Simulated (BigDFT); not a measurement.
Set-up for a self-consistent single point of Mg4, rhombus (Mg4) of charge +1.

```xyz
4

Mg    -1.5228     0.0000     0.0000
Mg     1.5228     0.0000     0.0000
Mg     0.0000     2.6376     0.0000
Mg     0.0000    -2.6376     0.0000
```
Charge +1, spin multiplicity 2.

All values come from this method and carry its errors: PBE, Daubechies wavelet basis, HGH (Krack) norm-conserving potentials made for PBE, isolated boundary conditions run with BigDFT.

BigDFT settings:

```
key                                value
-------------------  -------------------
basis                Daubechies wavelets
dft.hgrids                     0.45 bohr
dft.rmult                            5 9
dft.ixc                              PBE
dft.qcharge                          1 e
dft.nspin                              2
dft.mpol                               1
potentials            built-in HGH-K PBE
boundary_conditions                 free
dft.gnrm_cv                        1e-05
dft.itermax                           80
dft.idsx                               6
dft.nrepmax                            3
```

Results:

* **Number of valence electrons**: 7
* **Number of orbitals**: 4
* **Size of the basis**: 192800
* **Number of SCF iterations**: 20
* **Grid steps along x, y, z**: 50 × 59 × 37
* **Total energy**: -85.3091 eV
* **Largest force (vector length)**: 0.467 eV/Å
* **Total moment**: 1.00 μB
* **Highest occupied level**: -7.84 eV

Forces (eV/Å):
```
atom      Fx      Fy     Fz
----  ------  ------  -----
Mg1   -0.467   0.000  0.000
Mg2    0.467   0.000  0.000
Mg3    0.000   0.157  0.000
Mg4    0.000  -0.157  0.000
```

For comparison: a first run was changed to give this one (dft.qcharge: default → 1 e; dft.nspin: default → 2; dft.mpol: default → 1), and from it to this one the largest force goes from 0.671 to 0.467 eV/Å.

The grid can part forces that symmetry would make equal. The shape was built by hand and not relaxed. No other spin state was tried in this run.

These are the values that this program gave, and no reference: the built-in potentials of some of these elements keep semicore shells in the core, which can shift energies, forces and lattice constants.

Cost on one core: roughly 40 core-seconds.
